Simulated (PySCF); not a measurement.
Gas-phase reaction: 2 SiHF3 + 2 SiH4 → 3 F2 + i-Si4H10

Energies from PySCF, thermal terms from the rigid-rotor harmonic-oscillator model, ideal gas at 1 bar. † marks an energy on the PBE0/def2-TZVP geometry and frequencies; other levels use their own. CCSD(T) freezes the core. 6-31G* has spherical d functions here. All species are closed-shell singlets. B3LYP is the form with VWN-RPA correlation. CCSD(T) isn't extrapolated to the basis-set limit.

```
level              ΔH°(298 K), kJ
-----------------  --------------
B3LYP/6-31G*                 2330
B3LYP/def2-TZVP†                …
CCSD(T)/def2-SVP†            2308
PBE/def2-SVP                 2165
PBE0/def2-TZVP                  …
LDA/def2-TZVP†                  …
```

### Question
Complete the blanks.

### Answer

- B3LYP/def2-TZVP†, ΔH°(298 K), kJ: 2439
- PBE0/def2-TZVP, ΔH°(298 K), kJ: 2384
- LDA/def2-TZVP†, ΔH°(298 K), kJ: 2362
